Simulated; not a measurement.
# Unnamed-code run on Li₅FeF₈ (P1, 14 atoms in the cell): self-consistent single point

Method of the run: PBEsol+U, default PAW files made with PBE (plane waves; the unnamed code).

Input as run:

Input for the unnamed code:
```yaml
# Li5FeF8
crystal:
  lattice:
    - [2.93275000, -4.20342000, 0.00000000]
    - [2.93275000, 4.20342000, 0.00000000]
    - [0.00000000, 0.00000000, 6.00598000]
  atoms:
    - { symbol: Li, position: [0.50171900, -0.00250600, 0.77513300] }
    - { symbol: Li, position: [0.51418300, 0.01434900, 0.22274100] }
    - { symbol: Li, position: [-0.00738400, 0.49717300, 0.22022100] }
    - { symbol: Li, position: [-0.00435900, 0.49629300, 0.77059100] }
    - { symbol: Li, position: [0.50824700, 0.49150400, 0.00062000] }
    - { symbol: Fe, position: [0.49583900, 0.50105900, 0.50557100], spin: 4.0 }
    - { symbol: F, position: [0.73136300, 0.26504200, 0.00678500] }
    - { symbol: F, position: [0.26128200, 0.73820200, -0.00754600] }
    - { symbol: F, position: [0.72735400, 0.27942900, 0.49674100] }
    - { symbol: F, position: [0.26799400, 0.72721400, 0.50526000] }
    - { symbol: F, position: [0.27779300, 0.27907500, 0.73937000] }
    - { symbol: F, position: [0.70653000, 0.72420100, 0.26253100] }
    - { symbol: F, position: [0.73119000, 0.71679900, 0.73994600] }
    - { symbol: F, position: [0.28824900, 0.27216500, 0.26203600] }
basis:
  ecutwfc: 420.0
kpoints:
  mp_grid:
    grid: [5, 5, 4]
hamiltonian:
  xc: pbesol
  pseudopotentials:
    kind: paw
  hubbard:
    sites:
      - { species: Fe, l: d, u_eff: 5.3 }
magnetization:
  spin_polarized: true
scf:
  occupations:
    method: gaussian
    width: 0.01
output:
  forces: true
  eigenvalues: true
  stress: true
```

Output, abridged:

```
WARN dft: RAYON_NUM_THREADS=1 ignored (pool sized by the plan → 1); use --threads N
Li: projections on atomic orbitals take those of the free atom 1s2 2s1, of charge +0.00 (hamiltonian.pseudopotentials.projection_atoms) …
Fe: projections on atomic orbitals take those of the free atom [Ne] 3s2 3p6 3d6 4s2, of charge +0.00 (hamiltonian.pseudopotentials.projection_atoms) …
F: projections on atomic orbitals take those of the free atom [He] 2s2 2p5, of charge +0.00 (hamiltonian.pseudopotentials.projection_atoms) …
Pseudopotentials: kind: paw
Pseudopotential: Li, paw, valence charge 3
Pseudopotential: Fe, paw, valence charge 16
Pseudopotential: F, paw, valence charge 7
Crystal: 14 atoms, lattice volume = 148.078 Å³
Basis set: ecut = 420 eV, 2883 PW (Γ), exchange–correlation on 72×72×90 points (8 copies of the dense FFT grid, shifted against one another)
Bands: 60, of which v1, the nominal top of the filled ones, is band 44 counted from 1 (43 counted from 0)
Symmetry: 1 space group operations
Space group: P1 (ITA 1), of the structure as read, at distance tolerance 5.3e-5 Å
Magnetic group: BNS 1.1 (UNI 1), of the structure as read, at distance tolerance 5.3e-5 Å
k-points: 51 of 100 (time reversal used)
PAW frozen core: Fe, regenerated for the run's functional, and the local potential with it
PAW frozen core: F, regenerated for the run's functional, and the local potential with it
Initial density: superposition of atomic densities (chi_scale 0.1, normalization cell, long waves kept (reshape's long-wave potential 0.37 eV rms))
Starting moments: Σ|m| = 4 μB on 1 of 14 sites
Initial wavefunctions: pseudopotential atomic-orbital guess
Eigensolver: davidson
Functional: x = pbesol(κ = 0.804, μ = 0.12345679012345678), c = pbesol(β = 0.046)
SCF iter   1: F=—  HF=-11911.758514 eV  |F-HF|=—  |Δ(HF+E_count)|=         —  Δρ=3.30e-1 (↑1.12e-1 ↓3.30e-1)  dr2=2.82e2  dr2_m=1.89e1  M=1.342 μB ∫|m|=1.472 μB  β_m=0.30  ethr=3.10e-3  ⟨swp⟩=6.1  Hψ=24539  notcnv=0  defer=306
all-band conjugate gradients solve this SCF's bands
preconditioner: auto → Kerker (q_TF=auto, 2.497 Å⁻¹)
spin=Collinear: Kerker preconditioning applied to the charge; magnetization (m = ρ↑ − ρ↓) channel mixes plain (no charge-response kernel on spin).
SCF iter   2: F=—  HF=-11881.233698 eV  |F-HF|=—  |Δ(HF+E_count)|=    3.05e1  Δρ=1.01e-1 (↑5.05e-2 ↓1.01e-1)  dr2=9.39e0  dr2_m=4.56e0  M=5.000 μB ∫|m|=5.002 μB  β_m=1.00  ethr=3.10e-3  ⟨swp⟩=4.0  Hψ=18035  notcnv=0  defer=1011
preconditioner: auto → Resta (q_TF=auto, 2.497 Å⁻¹)
   [... lines left out ...]
SCF iter  11: F=—  HF=-11880.812361 eV  |F-HF|=—  |Δ(HF+E_count)|=   3.18e-5  Δρ=3.83e-5 (↑3.50e-5 ↓3.83e-5)  dr2=5.95e-6  dr2_m=3.50e-7  M=5.000 μB ∫|m|=5.021 μB  β_m=0.83  ethr=1.08e-7  ⟨swp⟩=2.0  Hψ=9822  notcnv=0  defer=1136
SCF iter  12: F=—  HF=-11880.812369 eV  |F-HF|=—  |Δ(HF+E_count)|=   7.97e-6  Δρ=1.84e-5 (↑1.30e-5 ↓1.84e-5)  dr2=9.68e-7  dr2_m=4.67e-8  M=5.000 μB ∫|m|=5.021 μB  β_m=0.83  ethr=6.84e-9  ⟨swp⟩=2.0  Hψ=7804  notcnv=0  defer=1136
SCF iter  13: F=—  HF=-11880.812370 eV  |F-HF|=—  |Δ(HF+E_count)|=   3.20e-7  Δρ=1.14e-5 (↑1.06e-5 ↓1.14e-5)  dr2=4.01e-7  dr2_m=4.42e-9  M=5.000 μB ∫|m|=5.021 μB  β_m=0.69  ethr=1.11e-9  ⟨swp⟩=2.0  Hψ=9376  notcnv=0  defer=1136
SCF iter  14: F=-11880.812370 eV  HF=-11880.812370 eV  |F-HF|=2.20e-8  |Δ(HF+E_count)|=   8.99e-9  Δρ=1.65e-6 (↑1.65e-6 ↓1.22e-6)  dr2=9.07e-9  dr2_m=7.39e-10  M=5.000 μB ∫|m|=5.021 μB  ethr=1.15e-10  ⟨swp⟩=12.2  Hψ=34209  notcnv=0
SCF 1 converged in 14 iterations: F = -11880.812370 eV  dr2 = 9.07e-9
SCF converged after 14 iterations
Magnetization: 5.0000 μB (46.0000 up, 41.0000 down)
Absolute magnetization: 5.0212 μB (∫|ρ↑−ρ↓|, with the PAW one-centre terms)
Spin contamination: 0.0025 ħ² per cell (⟨S²⟩ above its minimum at these occupations)
Per-site moments (μB) at R_I (Å): [(6.737551351415089e-5, 0.8102050933960273), (0.0002806575496803147, 0.7810240991030591), (9.997446088632584e-5, 0.7990115887211191), (0.00022826186519779628, 0.825124121946143), (0.0005715163926187115, [...]
Free energy (F): -11880.812370 eV
Harris-Foulkes:  -11880.812370 eV  (|F-HF|=2.20e-8)
Internal energy: -11880.812370 eV  (E = F + TS)
E sigma→0 (E₀):  -11880.812370 eV
Fermi energy:    2.979335 eV
--- Per-component energies (eV) ---
  E_band       = -1273.769625
  E_kinetic    = 2093.651850
  E_local      = -9569.806376  (includes V_loc(G=0)·N_el)
  E_nonlocal   = 651.427834
  E_hartree    = 3735.292809
  E_xc         = -797.847950
  E_vxc        = -1029.565991  (∫ρ·V_xc dr)
  E_hubbard    = 1.548558  (on-site DFT+U / exact-exchange correction)
  E_vhub       = -11.924052  (the Hubbard potential's part of the band-sum identity)
  E_paw        = -2981.316197  (= ΣΔE_a)
  E_vpaw       = -878.155141  (= ΣTr[D̂ρ^β])
  E_aug_tail   = 0.017887  (compensation charges beyond the density's cutoff)
  E_ewald      = -5014.299527
  E_core_change = 0.518743  (= ΣΔE_core)
  E_smearing   = -0.000000  (= −TS)
  E_closure    = 0.000000  (closes the sum)
  Σ components = -11880.812370   (vs F -11880.812370, Δ=0.00e0)
--- Forces (eV/Å), atoms counted from 1 ---
  atom   1  Li    -0.14012240     0.03907906     0.08823056
  atom   2  Li    -0.30917713    -0.05528574     0.02999592
  atom   3  Li     0.23260928    -0.02725307    -0.00379380
  atom   4  Li     0.17936139     0.00701761     0.08280546
  atom   5  Li    -0.01658059     0.39586546     0.08132643
  atom   6  Fe     0.07171550     0.14433419    -0.48882197
  atom   7  F      0.12360290    -0.06745409    -0.26719663
  atom   8  F     -0.05535062    -0.27621257     0.10443287
  atom   9  F      0.01047041    -0.81638193     0.09097422
   [... lines left out ...]
       -0.734989      -0.164031      -0.400159
       -0.164032       0.211813       0.065819
       -0.400160       0.065818      -1.343263
  P = ⅓ Tr σ = -0.6221 GPa (-6.221 kbar)
  The stress holds the Pulay correction. Without it, at fixed plane waves, as pw.x and ABINIT print it: P = -1.3267 GPa
--- Band table (eV; the first three rows and the last of 102) ---
  k-point 0 ↑: bands = ["-89.1710", "-55.2802", "-55.2665", "-55.2160", "-40.3951", "-40.3921", "-40.2543", "-40.1135", "-39.7284", "-20.2207", "-19.7402", "-19.6570", "-19.4724", "-19.4279", "-19.2442", "-18.9799", "-18.4101", "-5.8111", "-5.7845", [...]
  k-point 1 ↑: bands = ["-89.1710", "-55.2802", "-55.2665", "-55.2160", "-40.3949", "-40.3921", "-40.2545", "-40.1136", "-39.7282", "-20.2154", "-19.7375", "-19.6513", "-19.4815", "-19.4485", "-19.2351", "-18.9749", "-18.4105", "-5.8036", "-5.7830", [...]
  k-point 2 ↑: bands = ["-89.1710", "-55.2802", "-55.2665", "-55.2160", "-40.3947", "-40.3922", "-40.2546", "-40.1137", "-39.7280", "-20.2100", "-19.7349", "-19.6447", "-19.4868", "-19.4732", "-19.2265", "-18.9704", "-18.4108", "-5.7964", "-5.7816", [...]
  k-point 50 ↓: bands = ["-84.0047", "-50.2284", "-50.2175", "-50.1795", "-40.3938", "-40.3917", "-40.2536", "-40.1127", "-39.7267", "-19.9138", "-19.6163", "-19.3875", "-19.2450", "-19.1985", "-19.0038", "-18.9736", "-18.4106", "-2.8288", [...]
Occupation matrices written to occupation_matrices
```

The run converged in 14 iterations.

The starting cell comes from a database of computed structures (which also holds hypothetical and non-ambient phases and stackings), without a prior relaxation at this level. Its atoms were displaced at random from the sites of space group no. 65. With one magnetic atom in the cell only a parallel order is possible. With U or open f shells several self-consistent states can exist. The unnamed code's pressure includes its estimate of the finite-basis (Pulay) stress. Without the estimate this run gives -1.33 GPa.

These are the values that this program gave, and no reference: magnets with a U can end in a higher state.

Cost on one core of a shared machine: roughly 2 min.
